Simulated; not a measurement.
A self-consistent single point of FeCu2GeSe4 (I-42m, 8 atoms in the cell) with the unnamed code

Computed with PBEsol, default PAW files made with PBE (plane waves; the unnamed code).

Input as run:

Input for the unnamed code:
```yaml
# FeCu2GeSe4
crystal:
  lattice:
    - [-2.822150, 2.822150, 5.577265]
    - [2.822150, -2.822150, 5.577265]
    - [2.822150, 2.822150, -5.577265]
  atoms:
    - { symbol: Fe, position_ang: [0.000000, 0.000000, 0.000000], spin: 4.0 }
    - { symbol: Cu, position_ang: [0.000000, 2.822150, 2.788632] }
    - { symbol: Cu, position_ang: [2.822150, 0.000000, 2.788632] }
    - { symbol: Ge, position_ang: [0.000000, 0.000000, 5.577265] }
    - { symbol: Se, position_ang: [1.436813, -1.436813, 7.008503] }
    - { symbol: Se, position_ang: [1.385337, 1.385337, -1.431238] }
    - { symbol: Se, position_ang: [-1.436813, 1.436813, 7.008503] }
    - { symbol: Se, position_ang: [1.436813, 1.436813, 4.146027] }
basis:
  ecutwfc: 420.0
kpoints:
  mp_grid: { grid: [7, 7, 7] }
hamiltonian:
  xc: pbesol
  pseudopotentials: { kind: paw }
magnetization:
  spin_polarized: true
scf:
  occupations: { method: fermi_dirac, width: 0.1 }
output:
  forces: true
  eigenvalues: true
  stress: true
```

The program printed (abridged):

```
WARN dft: RAYON_NUM_THREADS=1 ignored (pool sized by the plan → 1); use --threads N
Pseudopotentials: kind: paw
Pseudopotential: Fe, paw, valence charge 16
Pseudopotential: Cu, paw, valence charge 19
Pseudopotential: Ge, paw, valence charge 14
Pseudopotential: Se, paw, valence charge 16
Crystal: 8 atoms, lattice volume = 177.681 Å³
Basis set: ecut = 420 eV, 3491 PW (Γ), exchange–correlation on 96×96×96 points (8 copies of the dense FFT grid, shifted against one another)
Bands: 82, of which v1, the nominal top of the filled ones, is band 66 counted from 1 (65 counted from 0)
Symmetry: 8 space group operations
Space group: I-42m (ITA 121), of the structure as read, at distance tolerance 5.6e-5 Å
Magnetic group: BNS 121.327 (UNI 987), of the structure as read, at distance tolerance 5.6e-5 Å
k-points: 40 of 343 (time reversal used)
PAW frozen core: Fe, regenerated for the run's functional, and the local potential with it
PAW frozen core: Cu, regenerated for the run's functional, and the local potential with it
PAW frozen core: Ge, regenerated for the run's functional, and the local potential with it
PAW frozen core: Se, regenerated for the run's functional, and the local potential with it
Initial density: superposition of atomic densities (chi_scale 0.1, normalization cell, long waves kept (reshape's long-wave potential 0.03 eV rms))
Starting moments: Σ|m| = 4 μB on 1 of 8 sites
Initial wavefunctions: pseudopotential atomic-orbital guess
Eigensolver: davidson
Functional: x = pbesol(κ = 0.804, μ = 0.12345679012345678), c = pbesol(β = 0.046)
SCF iter   1: F=—  HF=-43581.652001 eV  |F-HF|=—  |Δ(HF+E_count)|=         —  Δρ=1.61e-1 (↑1.20e-1 ↓1.61e-1)  dr2=1.23e2  dr2_m=4.78e0  M=1.937 μB ∫|m|=2.124 μB  β_m=0.30  ethr=3.10e-3  ⟨swp⟩=5.5  Hψ=22615  notcnv=0  defer=77
Mixer restart at iter 1: flushing history
all-band conjugate gradients solve this SCF's bands
preconditioner: auto → Kerker (q_TF=auto, 2.596 Å⁻¹)
spin=Collinear: Kerker preconditioning applied to the charge; magnetization (m = ρ↑ − ρ↓) channel mixes plain (no charge-response kernel on spin).
SCF iter   2: F=—  HF=-43583.732341 eV  |F-HF|=—  |Δ(HF+E_count)|=    2.08e0  Δρ=6.19e-2 (↑6.19e-2 ↓6.02e-2)  dr2=1.46e1  dr2_m=4.27e-2  M=3.870 μB ∫|m|=3.901 μB  β_m=0.26  ethr=3.10e-3  ⟨swp⟩=3.6  Hψ=16897  notcnv=0  defer=285
   [... lines left out ...]
SCF iter  16: F=—  HF=-43578.128785 eV  |F-HF|=—  |Δ(HF+E_count)|=   4.12e-7  Δρ=7.11e-6 (↑5.56e-6 ↓7.11e-6)  dr2=5.33e-7  dr2_m=4.09e-9  M=3.705 μB ∫|m|=3.807 μB  β_m=0.60  ethr=1.10e-9  ⟨swp⟩=2.0  Hψ=11949  notcnv=0  defer=455
SCF iter  17: F=—  HF=-43578.128785 eV  |F-HF|=—  |Δ(HF+E_count)|=   1.34e-8  Δρ=6.14e-6 (↑1.70e-6 ↓6.14e-6)  dr2=1.29e-7  dr2_m=1.07e-8  M=3.705 μB ∫|m|=3.807 μB  β_m=0.60  ethr=4.04e-10  ⟨swp⟩=2.0  Hψ=8304  notcnv=0  defer=455
SCF iter  18: F=—  HF=-43578.128785 eV  |F-HF|=—  |Δ(HF+E_count)|=   8.58e-9  Δρ=2.92e-6 (↑2.28e-6 ↓2.92e-6)  dr2=3.09e-8  dr2_m=5.90e-10  M=3.705 μB ∫|m|=3.807 μB  β_m=0.54  ethr=9.78e-11  ⟨swp⟩=2.0  Hψ=11259  notcnv=0  defer=455
SCF iter  19: F=-43578.128785 eV  HF=-43578.128785 eV  |F-HF|=1.92e-8  |Δ(HF+E_count)|=   1.44e-9  Δρ=3.18e-6 (↑5.82e-7 ↓3.18e-6)  dr2=2.43e-8  dr2_m=3.58e-9  M=3.705 μB ∫|m|=3.807 μB  ethr=2.34e-11  ⟨swp⟩=8.8  Hψ=27379  notcnv=0
SCF 1 converged in 19 iterations: F = -43578.128785 eV  dr2 = 2.43e-8
SCF converged after 19 iterations
Magnetization: 3.7055 μB (67.8527 up, 64.1473 down)
Absolute magnetization: 3.7965 μB (∫|ρ↑−ρ↓|, with the PAW one-centre terms)
Spin contamination: 0.1805 ħ² per cell (⟨S²⟩ above its minimum at these occupations)
Per-site moments (μB) at R_I (Å): [(3.020549955263158, 1.0008341058948187), (0.05440960454387532, 0.9956651217405679), (0.054409604543875424, 0.9956651217405679), (-0.005948906355949865, 1.0252351550199197), (0.03814275834184275, [...]
Free energy (F): -43578.128785 eV
Harris-Foulkes:  -43578.128785 eV  (|F-HF|=1.92e-8)
Internal energy: -43578.019166 eV  (E = F + TS)
E sigma→0 (E₀):  -43578.073976 eV
Entropy (-TS):   -0.109619 eV (-13.702 meV/atom)
Fermi energy:    8.631181 eV
--- Per-component energies (eV) ---
  E_band       = -3071.809149
  E_kinetic    = 1526.066893
  E_local      = -26417.698139  (includes V_loc(G=0)·N_el)
  E_nonlocal   = -924.052843
  E_hartree    = 12119.830321
  E_xc         = -775.754984
  E_vxc        = -829.214859  (∫ρ·V_xc dr)
  E_paw        = -14054.438837  (= ΣΔE_a)
  E_vpaw       = -666.563214  (= ΣTr[D̂ρ^β])
  E_aug_tail   = -0.000659  (compensation charges beyond the density's cutoff)
  E_ewald      = -15057.514261
  E_core_change = 5.543344  (= ΣΔE_core)
  E_smearing   = -0.109619  (= −TS)
  E_closure    = -0.000000  (closes the sum)
  Σ components = -43578.128785   (vs F -43578.128785, Δ=0.00e0)
--- Forces (eV/Å), atoms counted from 1 ---
  atom   1  Fe    -0.00000000     0.00000000    -0.00000000
  atom   2  Cu     0.00000000     0.00000000     0.00000000
  atom   3  Cu    -0.00000000     0.00000000     0.00000000
  atom   4  Ge    -0.00000000     0.00000000     0.00000000
  atom   5  Se     0.10086943    -0.10086943     0.02713077
  atom   6  Se    -0.10086943    -0.10086943    -0.02713077
  atom   7  Se    -0.10086943     0.10086943     0.02713077
  atom   8  Se     0.10086943     0.10086943    -0.02713077
  max |Σ_I F_I| component: 5.55e-17 eV/Å
--- Stress (GPa, compression-positive) ---
       -3.451404       0.000000      -0.000000
       -0.000000      -3.451404      -0.000000
        0.000000      -0.000000      -3.359269
  P = ⅓ Tr σ = -3.4207 GPa (-34.207 kbar)
  The stress holds the Pulay correction. Without it, at fixed plane waves, as pw.x and ABINIT print it: P = -3.4542 GPa
--- Band table (eV; the first three rows and the last of 80) ---
  k-point 0 ↑: bands = ["-103.1615", "-103.1615", "-80.1192", "-60.7257", "-60.7257", "-60.7256", "-60.7256", "-60.6668", "-60.6668", "-46.4561", "-46.4561", "-46.0188", "-39.4916", "-39.4915", "-39.4912", "-39.4912", "-39.4581", "-39.4578", [...]
  k-point 1 ↑: bands = ["-103.1615", "-103.1615", "-80.1192", "-60.7257", "-60.7257", "-60.7256", "-60.7256", "-60.6668", "-60.6668", "-46.4561", "-46.4561", "-46.0188", "-39.4915", "-39.4915", "-39.4913", "-39.4912", "-39.4580", "-39.4578", [...]
  k-point 2 ↑: bands = ["-103.1615", "-103.1615", "-80.1192", "-60.7257", "-60.7257", "-60.7257", "-60.7256", "-60.6668", "-60.6668", "-46.4561", "-46.4561", "-46.0188", "-39.4915", "-39.4914", "-39.4913", "-39.4913", "-39.4580", "-39.4578", [...]
  k-point 39 ↓: bands = ["-103.1096", "-103.1096", "-76.6947", "-60.6730", "-60.6730", "-60.6729", "-60.6729", "-60.6192", "-60.6192", "-43.0005", "-43.0005", "-42.8723", "-39.4862", "-39.4858", "-39.4856", "-39.4856", "-39.4516", "-39.4512", [...]
```

The run converged in 19 iterations.

The starting cell comes from a database of computed structures (which also holds hypothetical and non-ambient phases and stackings), without a prior relaxation at this level. With one magnetic atom in the cell only a parallel order is possible. With a pressure of about -3 GPa the cell is away from its equilibrium volume at this level. The unnamed code's pressure includes its estimate of the finite-basis (Pulay) stress.

Cost on one core of a shared machine: roughly 2 min.
